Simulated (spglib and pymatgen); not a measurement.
# TiAl2Cr3C2: one structure

A powder of TiAl₂Cr₃C₂ is trigonal.

Simulated powder pattern, Co Kα, λ = 1.79026 Å (kinematic, ideal powder, no thermal factors, no anomalous dispersion; the 18 strongest lines at most, above 1 %, up to 2θ = 90°):

```
2θ (°)  I/Imax (%)
------  ----------
7.93           3.6
15.91           32
32.13          1.3
41.88           19
42.70          6.0
48.82          100
49.05           18
53.75          4.2
59.66          1.7
66.43           16
74.01          1.8
76.49           19
78.74          1.6
```

### Question
Index the lines and give the lattice centring and cell parameters.

### Answer
Centring P, a = b = 2.8920 Å, c = 12.9383 Å, α = β = 90.00°, γ = 120.00°. Lines: 7.93° (0001), 15.91° (0002), 32.13° (0004), 41.88° (1 0 -1 0), 42.70° (1 0 -1 1)+(0 1 -1 1), 48.82° (1 0 -1 3)+(0 1 -1 3), 49.05° (0006), 53.75° (0 1 -1 4)+(1 0 -1 4), 59.66° (1 0 -1 5)+(0 1 -1 5), 66.43° (0 1 -1 6)+(1 0 -1 6), 74.01° (1 0 -1 7)+(0 1 -1 7), 76.49° (1 1 -2 0), 78.74° (1 1 -2 2). The structure behind the pattern has space group P3m1 (No. 156); the lines alone need not fix it.

The structure is the DFT-relaxed one (GGA, GGA+U or r2SCAN) of Materials Project entry mp-1217049. Worked out with spglib and pymatgen to 0.01 Å.
